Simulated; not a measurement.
The Bader charge of Hg in a series of structures.

Cell A: NbHg3F6 (P-31m), 10 atoms in the cell; this is a cell whose start was taken from, or built on, an entry of a structure database, and that this text hasn't matched to a measured one; spin state with PBE: run without spin, k-point mesh 12×12×6 on the run's own vectors.
```
Hg3NbF6
1.0
    5.15333     0.00000     0.00000
   -2.57667     4.46292     0.00000
    0.00000     0.00000     7.55225
Nb Hg F
1 3 6
Direct
  0.00000   0.00000   0.00000
  0.00000   0.00000   0.50000
  0.33333   0.66667   0.50000
  0.66667   0.33333   0.50000
  0.29944   0.00000   0.15088
  0.70056   0.00000   0.84912
  0.00000   0.29944   0.15088
  0.00000   0.70056   0.84912
  0.70056   0.70056   0.15088
  0.29944   0.29944   0.84912
```

Cell B: TaHg3F6 (P-31m), 10 atoms in the cell; this is a cell whose start was taken from, or built on, an entry of a structure database, and that this text hasn't matched to a measured one, k-point mesh 12×12×6 on the run's own vectors.
```
CELL_PARAMETERS angstrom
      5.15757     0.00000     0.00000
     -2.57879     4.46659     0.00000
      0.00000     0.00000     7.57622
ATOMIC_POSITIONS crystal
  Ta 0.00000 0.00000 0.50000
  Hg 0.66667 0.33333 0.00000
  Hg 0.33333 0.66667 0.00000
  Hg 0.00000 0.00000 0.00000
  F  0.29997 0.29997 0.34927
  F  0.70003 0.70003 0.65073
  F  0.70003 0.00000 0.34927
  F  0.29997 0.00000 0.65073
  F  0.00000 0.70003 0.34927
  F  0.00000 0.29997 0.65073
```

Computed with an electronic-structure code (plane waves, PAW), the program's default PAW set, cutoff 500 eV. The structures are at rest with PBE+D3(BJ); other levels are single points on them. Neutral cells; Fermi-Dirac smearing of at most 0.05 eV in the solids, energies taken to zero width. The lattices are those relaxed with PBE+D3(BJ), so at other levels the solids can be strained. No structure search was made; lower ones may exist. The runs are scalar-relativistic, without spin-orbit coupling. No Hubbard U is applied. A dispersion term ran beside these levels; it doesn't touch the electrons. Electrons of density maxima off the nuclei are shared among the atoms. Mean over the atoms, with the range where they differ; positive means electrons lost.

**Question.** Give the Bader charge of Hg (e) at the level r2SCAN, cell by cell.

**Answer.** 
```tsv
system	r2SCAN
A	0.31
B	0.31
```

With r2SCAN the value differs by no more than 0 e between the cells.

The program is an electronic-structure code.
